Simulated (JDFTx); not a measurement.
An input for a modified build of JDFTx (ScRu(100), CANDLE, water, 1 M NaF; bohr, hartree) and the course of its log:

```
lattice \
  6.0443457014 0.0000000000 0.0000000000 \
  0.0000000000 6.0443457014 0.0000000000 \
  0.0000000000 0.0000000000 42.3298651916
coords-type Lattice
ion Ru 0.0000000000 0.0000000000 -0.0713957590 0
ion Ru 0.0000000000 0.0000000000 0.0713957590 0
ion Sc 0.5000000000 0.5000000000 -0.1379811024 0
ion Sc 0.5000000000 0.5000000000 0.0000000000 0
ion Sc 0.5000000000 0.5000000000 0.1379811024 0
ion-species pseudo/ru_pbe_v1.2.upf
ion-species pseudo/sc_pbe_v1.upf
elec-cutoff 20 100
elec-ex-corr gga-PBE
coulomb-interaction Slab 001
coulomb-truncation-embed 0 0 0
kpoint-folding 6 6 1
elec-smearing Fermi 0.01
elec-n-bands 45
target-mu -0.073131
electronic-scf nIterations 100 energyDiffThreshold 1e-07
fluid LinearPCM
pcm-variant CANDLE
fluid-solvent H2O
fluid-cation Na+ 1
fluid-anion F- 1
fluid-minimize nIterations 400 knormThreshold 1e-12
wavefunction read f0.wfns
elec-initial-eigenvals f0.eigenvals
elec-initial-fillings read f0.fillings
fluid-initial-state f0.fluidState
dump-name f0_u0.$VAR
dump End State Ecomponents EigStats BandEigs Forces ElecDensity IonicPositions Fillings Kpoints Dtot FluidDebug BoundCharge FluidDensity
```

```
[one cycle in 5 is shown, and the last three; fluid-solver lines are left out]
	FillingsUpdate:  mu: -0.073131000  nElectrons: 67.625979
SCF: Cycle:  0   G: -324.884364045072402   dG: +9.884e-01   |Residual|: 1.340e-01   |deigs|: 8.471e-08
	FillingsUpdate:  mu: -0.073131000  nElectrons: 66.527460
SCF: Cycle:  5   G: -325.601785753645800   dG: +1.338e-01   |Residual|: 6.612e-02   |deigs|: 4.086e-03
	FillingsUpdate:  mu: -0.073131000  nElectrons: 67.656822
SCF: Cycle: 10   G: -324.697263133523222   dG: -1.766e-01   |Residual|: 1.435e-01   |deigs|: 1.446e-03
	FillingsUpdate:  mu: -0.073131000  nElectrons: 65.468638
SCF: Cycle: 15   G: -325.840769792985895   dG: -4.537e-02   |Residual|: 3.435e-02   |deigs|: 2.912e-03
	FillingsUpdate:  mu: -0.073131000  nElectrons: 65.038773
SCF: Cycle: 20   G: -325.864626416763087   dG: -6.821e-03   |Residual|: 1.399e-02   |deigs|: 2.117e-03
	FillingsUpdate:  mu: -0.073131000  nElectrons: 64.517096
SCF: Cycle: 25   G: -325.842987526690706   dG: +6.336e-04   |Residual|: 1.309e-02   |deigs|: 1.937e-04
	FillingsUpdate:  mu: -0.073131000  nElectrons: 64.442036
SCF: Cycle: 30   G: -325.750881431135156   dG: +6.186e-02   |Residual|: 2.796e-02   |deigs|: 3.853e-03
	FillingsUpdate:  mu: -0.073131000  nElectrons: 67.114249
SCF: Cycle: 35   G: -324.938983345955990   dG: +8.687e-01   |Residual|: 1.289e-01   |deigs|: 1.778e-02
	FillingsUpdate:  mu: -0.073131000  nElectrons: 65.844448
SCF: Cycle: 40   G: -325.682556721328012   dG: -7.444e-02   |Residual|: 6.717e-02   |deigs|: 2.078e-03
	FillingsUpdate:  mu: -0.073131000  nElectrons: 64.339920
SCF: Cycle: 45   G: -325.828370069387688   dG: +3.179e-02   |Residual|: 1.740e-02   |deigs|: 2.693e-03
	FillingsUpdate:  mu: -0.073131000  nElectrons: 64.057814
SCF: Cycle: 50   G: -325.725280003814646   dG: +2.128e-02   |Residual|: 3.286e-02   |deigs|: 1.139e-03
	FillingsUpdate:  mu: -0.073131000  nElectrons: 64.316799
SCF: Cycle: 55   G: -325.818774079582795   dG: +4.672e-02   |Residual|: 1.958e-02   |deigs|: 6.032e-03
	FillingsUpdate:  mu: -0.073131000  nElectrons: 65.086107
SCF: Cycle: 60   G: -325.857079329436829   dG: -5.561e-01   |Residual|: 1.193e-02   |deigs|: 1.690e-02
	FillingsUpdate:  mu: -0.073131000  nElectrons: 61.525577
SCF: Cycle: 65   G: -322.259058808406735   dG: +3.334e+00   |Residual|: 1.962e-01   |deigs|: 2.133e-02
	FillingsUpdate:  mu: -0.073131000  nElectrons: 61.364281
SCF: Cycle: 70   G: -321.076789463701061   dG: +2.257e+00   |Residual|: 2.142e-01   |deigs|: 5.905e-03
	FillingsUpdate:  mu: -0.073131000  nElectrons: 62.714967
SCF: Cycle: 75   G: -323.454303462206042   dG: +2.248e+00   |Residual|: 1.352e-01   |deigs|: 1.724e-02
	FillingsUpdate:  mu: -0.073131000  nElectrons: 65.134276
SCF: Cycle: 80   G: -325.865497618619600   dG: -1.258e+00   |Residual|: 1.313e-02   |deigs|: 2.134e-02
	FillingsUpdate:  mu: -0.073131000  nElectrons: 65.210294
SCF: Cycle: 85   G: -325.857494537620994   dG: -2.650e-03   |Residual|: 2.100e-02   |deigs|: 7.777e-04
	FillingsUpdate:  mu: -0.073131000  nElectrons: 63.619764
SCF: Cycle: 90   G: -324.961787610336273   dG: +4.600e-01   |Residual|: 8.304e-02   |deigs|: 4.396e-03
	FillingsUpdate:  mu: -0.073131000  nElectrons: 63.679531
SCF: Cycle: 95   G: -325.228210790502715   dG: +1.185e-01   |Residual|: 7.497e-02   |deigs|: 1.440e-03
	FillingsUpdate:  mu: -0.073131000  nElectrons: 63.720222
SCF: Cycle: 97   G: -325.428207682966899   dG: -6.880e-02   |Residual|: 6.642e-02   |deigs|: 1.597e-03
	FillingsUpdate:  mu: -0.073131000  nElectrons: 64.750346
SCF: Cycle: 98   G: -325.864962629744809   dG: -4.368e-01   |Residual|: 2.018e-02   |deigs|: 1.206e-02
	FillingsUpdate:  mu: -0.073131000  nElectrons: 64.225839
SCF: Cycle: 99   G: -325.743562363888145   dG: +1.214e-01   |Residual|: 3.902e-02   |deigs|: 6.247e-03
SCF: None of the convergence criteria satisfied after 100 iterations.
IonicMinimize: Iter:   0  G: -325.743562363888145  |grad|_K:  0.000e+00
IonicMinimize: Converged (|grad|_K<1.000000e-04).
```

This run gave no converged result. The electronic loop ended without meeting its threshold, so the last energy, electron count and forces aren't results.
